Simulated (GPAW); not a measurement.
## Work function of N/Al(111) at several levels

Wanted: work functions and dipole of N/Al(111), with the cost of each level.

Method: GPAW, PAW setups; slab in vacuum, relaxation, in the first sound run; inputs show where later runs differ, in GPAW 26.7.0.

### 1. The structure

The cell holds 5 atoms: 4 Al and 1 N. Cell: a = 2.864 Å, b = 2.864 Å, c = 22.100 Å, α = 90.0°, β = 90.0°, γ = 60.0°. Vacuum lies along c.

### 2. Relaxation

Forces are removed first; all later runs use this geometry. The lowest 2 atoms are held at bulk positions and keep their forces.

run.py

```python
import json
import numpy as np
from ase import Atoms
from ase.constraints import FixAtoms
from ase.optimize import BFGS
from gpaw import GPAW, PW

slab = Atoms(
    ['Al', 'Al', 'Al', 'Al', 'N'],
    positions=[
        [0.00000, 0.00000, 7.00000],
        [1.43189, 0.82670, 9.33827],
        [2.86378, 1.65341, 11.67654],
        [0.00000, 0.00000, 14.01481],
        [1.43189, 0.82670, 15.09977]],
    cell=[[2.86378, 0.0, 0.0], [1.43189, 2.48011, 0.0], [0.0, 0.0, 22.09977]],
    pbc=[True, True, False])

slab.calc = GPAW(mode=PW(500), xc='PBE', kpts={'size': (13, 13, 1), 'gamma': True},
                 occupations={'name': 'fermi-dirac', 'width': 0.1}, nbands='200%',
                 convergence={'density': 1e-05}, maxiter=200,
                 poissonsolver={'dipolelayer': 'xy'},
                 symmetry={'tolerance': 1e-3, 'extra_ids': [1, 1, 0, 0, 0]}, txt='slab.txt')
result = {}
slab.set_constraint(FixAtoms([0, 1]))
path = []
opt = BFGS(slab, maxstep=0.2)
opt.attach(lambda: path.append((slab.get_potential_energy(), slab.positions.tolist(), slab.get_forces().tolist())))
result['relaxed'] = bool(opt.run(fmax=0.03, steps=40))
result['path'] = path
energy = slab.get_potential_energy()
fermi = slab.calc.get_fermi_level()
v = slab.calc.get_electrostatic_potential().mean((0, 1)) - fermi
n = slab.calc.get_pseudo_density().mean((0, 1))
L = slab.cell[2, 2]
z = np.arange(len(v)) * L / len(v)
low, high = slab.positions[:, 2].min(), slab.positions[:, 2].max()
below, above = np.interp([low - 4.8, high + 4.8], z, v)
slopes = [np.interp(x, z, np.gradient(v, z)) for x in (low - 4.8, high + 4.8)]
eps = np.array([[slab.calc.get_eigenvalues(k, s) for k in range(len(slab.calc.get_ibz_k_points()))]
                for s in range(slab.calc.get_number_of_spins())]) - fermi
top, bottom = eps[eps < 0].max(), eps[eps > 0].min()
dipole = slab.get_dipole_moment()[2]
print(f'energy {energy:.4f} eV, Fermi level {fermi:.4f} eV, dipole {dipole:.5f} e A')
print(f'potential 4.8 A off the faces, from the Fermi level: lower {below:.4f} eV, upper {above:.4f} eV')
print(f'slope of the potential there: lower {slopes[0]:.5f}, upper {slopes[1]:.5f} eV/A')
print(f'nearest levels on the mesh: {top:.4f} and {bottom:.4f} eV')
print('magnetic moment', round(slab.get_magnetic_moment(), 3))
result.update(energy=energy, fermi=fermi, dipole=dipole, below=below, above=above, slopes=slopes, edges=[top, bottom],
              z=z.tolist(), v=v.tolist(), n=n.tolist(), positions=slab.positions.tolist(),
              forces=slab.get_forces(apply_constraint=False).tolist(), moments=slab.get_magnetic_moments().tolist())
json.dump(result, open('result.json', 'w'))
```

On the command line:

```
> OMP_NUM_THREADS=1 OPENBLAS_NUM_THREADS=1 python run.py
```

Log:

```text
Step          Energy          fmax
BFGS:    0      -21.344129        3.513648
BFGS:    1      -21.662146        3.165495
BFGS:    2      -22.551978        1.379828
BFGS:    3      -22.704162        0.242692
BFGS:    4      -22.707608        0.133789
BFGS:    5      -22.708365        0.073921
BFGS:    6      -22.708557        0.072379
BFGS:    7      -22.711236        0.070808
BFGS:    8      -22.711376        0.079167
BFGS:    9      -22.712368        0.112609
BFGS:   10      -22.714829        0.146941
BFGS:   11      -22.713638        0.220271
BFGS:   12      -22.717266        0.172998
BFGS:   13      -22.711416        0.162918
BFGS:   14      -22.720281        0.087877
BFGS:   15      -22.720602        0.097340
BFGS:   16      -22.721040        0.075039
BFGS:   17      -22.721339        0.045184
BFGS:   18      -22.721515        0.037201
BFGS:   19      -22.721861        0.028015
energy -22.6962 eV, Fermi level 0.4225 eV, dipole -0.07839 e A
potential 4.8 A off the faces, from the Fermi level: lower 3.9751 eV, upper 5.9634 eV
slope of the potential there: lower -0.00184, upper -0.00015 eV/A
nearest levels on the mesh: -0.0057 and 0.0008 eV
magnetic moment 0.0
```

The job ended after 8.6 min (1 thread of Arm Neoverse V2, shared host; peak memory 0.21 GiB).

Relaxation path:

```csv
step,energy less that of the first step (eV),largest force (eV/Å)
1,0.0000,3.5136
2,-0.3177,3.1655
3,-1.2148,1.3798
4,-1.3731,0.2427
5,-1.3764,0.1338
6,-1.3771,0.0739
7,-1.3773,0.0724
8,-1.3804,0.0708
9,-1.3806,0.0792
10,-1.3818,0.1126
11,-1.3845,0.1469
12,-1.3842,0.2203
13,-1.3875,0.1730
14,-1.3806,0.1629
15,-1.3900,0.0879
16,-1.3904,0.0973
17,-1.3907,0.0750
18,-1.3908,0.0452
19,-1.3910,0.0372
20,-1.3913,0.0280
```

The atoms that moved most (Å):

```csv
atom,dx,dy,dz,length
Al4,0.000,0.000,0.584,0.584
N5,0.000,0.000,-0.171,0.171
Al3,0.000,0.000,-0.018,0.018
```

The relaxed structure:

```
Al N
1.0
     2.86378    0.00000    0.00000
     1.43189    2.48011    0.00000
     0.00000    0.00000   22.09977
Al N
4 1
Direct
  0.00000 0.00000 0.31675
  0.33333 0.33333 0.42255
  0.66666 0.66667 0.52755
  0.00000 0.00000 0.66059
  0.33333 0.33333 0.67552
```

Numbers from this step:

| Quantity | Value |
| --- | --- |
| dipole along the normal | -0.07839 e·Å |
| levels nearest the Fermi level on the mesh | -0.005668, 7.89e-4 eV from the Fermi level |
| upper work function | 5.963 eV |
| lower work function | 3.975 eV |

The electrostatic potential energy of an electron (without an applied field's), less the Fermi level, planar mean oscillates, so the rows of the table below give means over windows of 1 Å about each position, cut where the curve ends. Its maxima inside the range that stand out by 2 % of the span (Å: eV): 8.2: -0.448, 10.5: -0.536, 13.2: 1.82, 21.0: 5.96. Its minima: 7.0: -15.8, 9.3: -15.9, 11.7: -15.8, 14.8: -23.5.

The electrostatic potential energy of an electron (without an applied field's), less the Fermi level, planar mean by z; means over each step:

```csv
z (Å),"electrostatic potential energy of an electron (without an applied field's), less the Fermi level, planar mean (eV)"
0,4.35
1,3.98
2,3.98
3,3.97
4,3.94
5,3.54
6,-0.869
7,-12.6
8,-2.31
9,-10.4
10,-5.79
11,-5.82
12,-10.2
13,0.927
14,-5.83
15,-15.2
16,4.02
17,5.89
18,5.96
19,5.96
20,5.96
21,5.96
22,5.75
```

Pseudo valence density, planar mean against z:

```csv
z (Å),"pseudo valence density, planar mean (e/Å³)"
3.0,6.7e-5
3.5,2.5e-4
4.0,9.4e-4
4.5,0.00349
5.0,0.0124
5.5,0.0404
6.0,0.106
6.5,0.184
7.0,0.144
7.5,0.196
8.0,0.179
8.5,0.188
9.0,0.186
9.5,0.158
10.0,0.199
10.5,0.179
11.0,0.195
11.5,0.162
12.0,0.184
12.5,0.143
13.0,0.0881
13.5,0.0982
14.0,0.226
14.5,0.569
15.0,0.867
15.5,0.369
16.0,0.0765
16.5,0.0151
17.0,0.00296
17.5,5.9e-4
18.0,1.2e-4
18.5,2.7e-5
```

The relaxation lowered the energy of the cell by 1.39 eV (energies extrapolated to zero smearing; the optimiser's log prints free energies). The largest force left on a free atom is 0.028 eV/Å.

### 3. The slab's potential

The work function is the vacuum plateau of the electrostatic potential less the Fermi level; a dipole layer lets the two faces have plateaus of their own.

This step: GPAW, PAW setups; slab in vacuum (GPAW 26.7.0).

Changes to run.py since step 2:

```diff
@@ -3,4 +3,2 @@
 from ase import Atoms
-from ase.constraints import FixAtoms
-from ase.optimize import BFGS
 from gpaw import GPAW, PW
@@ -12,5 +10,5 @@
         [1.43189, 0.82670, 9.33827],
-        [2.86378, 1.65341, 11.67654],
-        [0.00000, 0.00000, 14.01481],
-        [1.43189, 0.82670, 15.09977]],
+        [2.86378, 1.65341, 11.65875],
+        [-0.00000, 0.00000, 14.59893],
+        [1.43189, 0.82670, 14.92889]],
     cell=[[2.86378, 0.0, 0.0], [1.43189, 2.48011, 0.0], [0.0, 0.0, 22.09977]],
@@ -22,10 +20,4 @@
                  poissonsolver={'dipolelayer': 'xy'},
-                 symmetry={'tolerance': 1e-3, 'extra_ids': [1, 1, 0, 0, 0]}, txt='slab.txt')
+                 symmetry={'tolerance': 1e-3}, txt='slab.txt')
 result = {}
-slab.set_constraint(FixAtoms([0, 1]))
-path = []
-opt = BFGS(slab, maxstep=0.2)
-opt.attach(lambda: path.append((slab.get_potential_energy(), slab.positions.tolist(), slab.get_forces().tolist())))
-result['relaxed'] = bool(opt.run(fmax=0.03, steps=40))
-result['path'] = path
 energy = slab.get_potential_energy()
```

Log:

```text
energy -22.6962 eV, Fermi level 0.4225 eV, dipole -0.07838 e A
potential 4.8 A off the faces, from the Fermi level: lower 3.9752 eV, upper 5.9633 eV
slope of the potential there: lower -0.00184, upper -0.00015 eV/A
nearest levels on the mesh: -0.0057 and 0.0008 eV
magnetic moment 0.0
```

Run time: 44 s. Hardware: 1 thread; peak memory 0.2 GiB.

Numbers from this step:

```
dipole along the normal                    : -0.07838 e·Å
levels nearest the Fermi level on the mesh : -0.005658, 7.84e-4 eV from the Fermi level
```

Table of electrostatic potential energy of an electron (without an applied field's), less the Fermi level, planar mean by z:

```csv
z (Å),"electrostatic potential energy of an electron (without an applied field's), less the Fermi level, planar mean (eV)"
0.0,4.97
0.5,3.98
1.0,3.98
1.5,3.98
2.0,3.98
2.5,3.97
3.0,3.97
3.5,3.97
4.0,3.95
4.5,3.88
5.0,3.64
5.5,2.78
6.0,-0.0513
6.5,-7.63
7.0,-15.8
7.5,-7.72
8.0,-0.925
8.5,-2.22
9.0,-11.3
9.5,-14.7
10.0,-4.65
10.5,-0.540
11.0,-4.71
11.5,-14.6
12.0,-11.1
12.5,-1.85
13.0,1.63
13.5,0.907
14.0,-4.54
14.5,-16.8
15.0,-20.3
15.5,-0.576
16.0,4.68
16.5,5.71
17.0,5.91
17.5,5.95
18.0,5.96
18.5,5.96
19.0,5.96
19.5,5.96
20.0,5.96
20.5,5.96
21.0,5.96
21.5,5.96
22.0,5.26
```

The pseudo valence density, planar mean oscillates, so the rows of the table below give means over windows of 1 Å about each position, cut where the curve ends. Its maxima inside the range that stand out by 2 % of the span (Å: e/Å³): 6.6: 0.189, 7.6: 0.197, 8.8: 0.200, 9.9: 0.201, 12.2: 0.189, 14.9: 0.894. Its minima: 7.0: 0.144, 8.1: 0.177, 9.4: 0.141, 11.6: 0.146, 13.3: 0.0819.

Pseudo valence density, planar mean against z; means over each step:

z (Å), pseudo valence density, planar mean (e/Å³) and a bar:
```
        3      0.000 
        4      0.001 
        5      0.016 #
        6      0.110 #####
        7      0.171 #######
        8      0.184 ########
        9      0.176 #######
       10      0.187 ########
       11      0.186 ########
       12      0.167 #######
       13      0.099 ####
       14      0.264 ###########
       15      0.711 ##############################
       16      0.116 #####
       17      0.005 
       18      0.000 
       19      0.000
```

The potential is flat to 0.002 eV/Å where it is read, so the vacuum is wide enough.

### 4. Self-consistent run: xc = "RPBE"

The same geometry under RPBE, to see how far the functional moves the levels against the vacuum.

Changes to run.py since step 3:

```diff
@@ -16,3 +16,3 @@
 
-slab.calc = GPAW(mode=PW(500), xc='PBE', kpts={'size': (13, 13, 1), 'gamma': True},
+slab.calc = GPAW(mode=PW(500), xc='RPBE', kpts={'size': (13, 13, 1), 'gamma': True},
                  occupations={'name': 'fermi-dirac', 'width': 0.1}, nbands='200%',
```

Log:

```text
energy -21.2316 eV, Fermi level 0.5283 eV, dipole -0.07594 e A
potential 4.8 A off the faces, from the Fermi level: lower 3.8997 eV, upper 5.8257 eV
slope of the potential there: lower -0.00186, upper -0.00014 eV/A
nearest levels on the mesh: -0.0235 and 0.0111 eV
magnetic moment 0.0
```

Wall time 39 s (1 thread); peak memory 0.2 GiB.

Numbers from this step:

```yaml
dipole_along_the_normal: -0.07594 e·Å
levels_nearest_the_fermi_level_on_the_mesh: -0.02351, 0.01107 eV from the Fermi level
upper_work_function: 5.826 eV
lower_work_function: 3.900 eV
```

The electrostatic potential energy of an electron (without an applied field's), less the Fermi level, planar mean by z:

```csv
z (Å),"electrostatic potential energy of an electron (without an applied field's), less the Fermi level, planar mean (eV)"
0.0,4.86
0.5,3.90
1.0,3.90
1.5,3.90
2.0,3.90
2.5,3.90
3.0,3.90
3.5,3.89
4.0,3.87
4.5,3.81
5.0,3.56
5.5,2.71
6.0,-0.125
6.5,-7.73
7.0,-16.0
7.5,-7.83
8.0,-1.01
8.5,-2.32
9.0,-11.4
9.5,-14.8
10.0,-4.76
10.5,-0.623
11.0,-4.82
11.5,-14.7
12.0,-11.2
12.5,-1.95
13.0,1.54
13.5,0.814
14.0,-4.65
14.5,-16.9
15.0,-20.4
15.5,-0.684
16.0,4.55
16.5,5.57
17.0,5.77
17.5,5.81
18.0,5.82
18.5,5.83
19.0,5.83
19.5,5.83
20.0,5.83
20.5,5.83
21.0,5.83
21.5,5.83
22.0,5.15
```

Pseudo valence density, planar mean against z:

```csv
z (Å),"pseudo valence density, planar mean (e/Å³)"
3.0,7.1e-5
3.5,2.6e-4
4.0,9.6e-4
4.5,0.00343
5.0,0.0122
5.5,0.0406
6.0,0.107
6.5,0.184
7.0,0.144
7.5,0.195
8.0,0.180
8.5,0.188
9.0,0.185
9.5,0.158
10.0,0.198
10.5,0.181
11.0,0.194
11.5,0.161
12.0,0.184
12.5,0.143
13.0,0.0888
13.5,0.0983
14.0,0.225
14.5,0.570
15.0,0.866
15.5,0.370
16.0,0.0760
16.5,0.0149
17.0,0.00299
17.5,6.1e-4
18.0,1.3e-4
18.5,2.9e-5
```

Force by atom:

```csv
atom,x (eV/Å),y (eV/Å),z (eV/Å),size
Al1,0.000,0.000,-0.037,0.037
Al2,0.000,0.000,-0.049,0.049
Al3,0.000,0.000,0.036,0.036
Al4,0.000,0.000,-0.121,0.121
N5,0.000,0.000,0.163,0.163
```

The upper face's work function is 5.826 eV, against 5.963 eV in the first plane-wave PBE run at this geometry.

### 5. Self-consistent run: xc = "LDA"

The same geometry under LDA, to see how far the functional moves the levels against the vacuum.

Changes to run.py since step 4:

```diff
@@ -16,3 +16,3 @@
 
-slab.calc = GPAW(mode=PW(500), xc='RPBE', kpts={'size': (13, 13, 1), 'gamma': True},
+slab.calc = GPAW(mode=PW(500), xc='LDA', kpts={'size': (13, 13, 1), 'gamma': True},
                  occupations={'name': 'fermi-dirac', 'width': 0.1}, nbands='200%',
```

Log:

```text
energy -25.4246 eV, Fermi level 0.1919 eV, dipole -0.08483 e A
potential 4.8 A off the faces, from the Fermi level: lower 4.1394 eV, upper 6.2916 eV
slope of the potential there: lower -0.00188, upper -0.00017 eV/A
nearest levels on the mesh: -0.0024 and 0.0684 eV
magnetic moment 0.0
```

Wall time 39 s (1 thread); peak memory 0.2 GiB.

Numbers from this step:

```yaml
dipole_along_the_normal: -0.08483 e·Å
levels_nearest_the_fermi_level_on_the_mesh: -0.002359, 0.06841 eV from the Fermi level
upper_work_function: 6.292 eV
lower_work_function: 4.139 eV
```

The upper face's work function is 6.292 eV, against 5.963 eV in the first plane-wave PBE run at this geometry.

### 6. Self-consistent run: xc = "vdW-DF2"

The same geometry under vdW-DF2, to see how far the functional moves the levels against the vacuum (the van der Waals functionals take revPBE setups).

Changes to run.py since step 5:

```diff
@@ -16,3 +16,3 @@
 
-slab.calc = GPAW(mode=PW(500), xc='LDA', kpts={'size': (13, 13, 1), 'gamma': True},
+slab.calc = GPAW(mode=PW(500), xc='vdW-DF2', kpts={'size': (13, 13, 1), 'gamma': True},
                  occupations={'name': 'fermi-dirac', 'width': 0.1}, nbands='200%',
```

Log:

```text
energy -117.7584 eV, Fermi level 0.2718 eV, dipole -0.08875 e A
potential 4.8 A off the faces, from the Fermi level: lower 4.1161 eV, upper 6.3686 eV
slope of the potential there: lower -0.00253, upper -0.00007 eV/A
nearest levels on the mesh: -0.0195 and 0.0159 eV
magnetic moment 0.0
```

Run time: 4.5 min. Hardware: 1 thread; peak memory 0.35 GiB.

Numbers from this step:

- dipole along the normal: -0.08875 e·Å
- levels nearest the Fermi level on the mesh: -0.01953, 0.01593 eV from the Fermi level
- upper work function: 6.369 eV
- lower work function: 4.116 eV

The upper face's work function is 6.369 eV, against 5.963 eV in the first plane-wave PBE run at this geometry.

### 7. OptPBE vdW: xc = "optPBE-vdW"

The same geometry under optPBE-vdW, to see how far the functional moves the levels against the vacuum (the van der Waals functionals take revPBE setups).

Changes to run.py since step 6:

```diff
@@ -16,3 +16,3 @@
 
-slab.calc = GPAW(mode=PW(500), xc='vdW-DF2', kpts={'size': (13, 13, 1), 'gamma': True},
+slab.calc = GPAW(mode=PW(500), xc='optPBE-vdW', kpts={'size': (13, 13, 1), 'gamma': True},
                  occupations={'name': 'fermi-dirac', 'width': 0.1}, nbands='200%',
```

Log:

```text
energy -44.8426 eV, Fermi level 0.3457 eV, dipole -0.08262 e A
potential 4.8 A off the faces, from the Fermi level: lower 4.0812 eV, upper 6.1775 eV
slope of the potential there: lower -0.00226, upper -0.00015 eV/A
nearest levels on the mesh: -0.0009 and 0.0437 eV
magnetic moment 0.0
```

Elapsed: 54 s, on 1 thread; peak memory 0.35 GiB.

Numbers from this step:

```
dipole along the normal                    : -0.08262 e·Å
levels nearest the Fermi level on the mesh : -9.49e-4, 0.04367 eV from the Fermi level
upper work function                        : 6.177 eV
lower work function                        : 4.081 eV
```

The upper face's work function is 6.177 eV, against 5.963 eV in the first plane-wave PBE run at this geometry.

### 8. Self-consistent run: xc = "revPBE"

The same geometry under revPBE, to see how far the functional moves the levels against the vacuum.

Changes to run.py since step 7:

```diff
@@ -16,3 +16,3 @@
 
-slab.calc = GPAW(mode=PW(500), xc='optPBE-vdW', kpts={'size': (13, 13, 1), 'gamma': True},
+slab.calc = GPAW(mode=PW(500), xc='revPBE', kpts={'size': (13, 13, 1), 'gamma': True},
                  occupations={'name': 'fermi-dirac', 'width': 0.1}, nbands='200%',
```

Log:

```text
energy -21.4416 eV, Fermi level 0.5132 eV, dipole -0.07627 e A
potential 4.8 A off the faces, from the Fermi level: lower 3.9025 eV, upper 5.8369 eV
slope of the potential there: lower -0.00185, upper -0.00014 eV/A
nearest levels on the mesh: -0.0218 and 0.0079 eV
magnetic moment 0.0
```

Wall time 41 s (1 thread); peak memory 0.2 GiB.

This step gave:

- dipole along the normal: -0.07627 e·Å
- levels nearest the Fermi level on the mesh: -0.02180, 0.007866 eV from the Fermi level
- upper work function: 5.837 eV
- lower work function: 3.902 eV

The upper face's work function is 5.837 eV, against 5.963 eV in the first plane-wave PBE run at this geometry.

### 9. Real-space grid: mode = "fd"

A real-space grid is a second complete basis, so it checks the plane-wave result.

Changes to run.py since step 8:

```diff
@@ -3,3 +3,3 @@
 from ase import Atoms
-from gpaw import GPAW, PW
+from gpaw import GPAW
 
@@ -16,3 +16,3 @@
 
-slab.calc = GPAW(mode=PW(500), xc='revPBE', kpts={'size': (13, 13, 1), 'gamma': True},
+slab.calc = GPAW(mode='fd', h=0.18, xc='PBE', kpts={'size': (13, 13, 1), 'gamma': True},
                  occupations={'name': 'fermi-dirac', 'width': 0.1}, nbands='200%',
```

Log:

```text
energy -23.4608 eV, Fermi level -4.9671 eV, dipole -0.07808 e A
potential 4.8 A off the faces, from the Fermi level: lower 3.9723 eV, upper 5.9617 eV
slope of the potential there: lower -0.00050, upper 0.00003 eV/A
nearest levels on the mesh: -0.0060 and 0.0030 eV
magnetic moment 0.0
```

It took 68 s on 1 thread; peak memory 0.31 GiB.

This step gave:

* dipole along the normal: -0.07808 e·Å
* levels nearest the Fermi level on the mesh: -0.005967, 0.003007 eV from the Fermi level
* upper work function: 5.962 eV
* lower work function: 3.972 eV

The electrostatic potential energy of an electron (without an applied field's), less the Fermi level, planar mean oscillates, so the rows of the table below give means over windows of 1 Å about each position, cut where the curve ends. Its maxima inside the range that stand out by 2 % of the span (Å: eV): 8.2: -0.450, 10.5: -0.541, 13.2: 1.80. Its minima: 7.0: -15.8, 9.4: -15.9, 11.7: -15.8, 14.9: -23.3.

Table of electrostatic potential energy of an electron (without an applied field's), less the Fermi level, planar mean by z; means over each step:

```csv
z (Å),"electrostatic potential energy of an electron (without an applied field's), less the Fermi level, planar mean (eV)"
0,4.06
1,3.97
2,3.97
3,3.97
4,3.94
5,3.54
6,-0.851
7,-12.6
8,-2.30
9,-10.4
10,-5.80
11,-5.81
12,-10.2
13,0.926
14,-5.83
15,-15.1
16,4.04
17,5.89
18,5.96
19,5.96
20,5.96
21,5.96
22,5.96
```

The upper face's work function is 5.962 eV, against 5.963 eV in the first plane-wave PBE run at this geometry.

(Part 1 of 2 ends here.)

[Logs are printed without paths, hosts, clocks, repeated set-up lines and the standing remarks that a program may print on its own settings, such as how far it seeks lower states.]

[Hosts, paths, dates, database ids (printed as entryN), source tags and the programs' standing remarks are cut or masked in the printed files.]
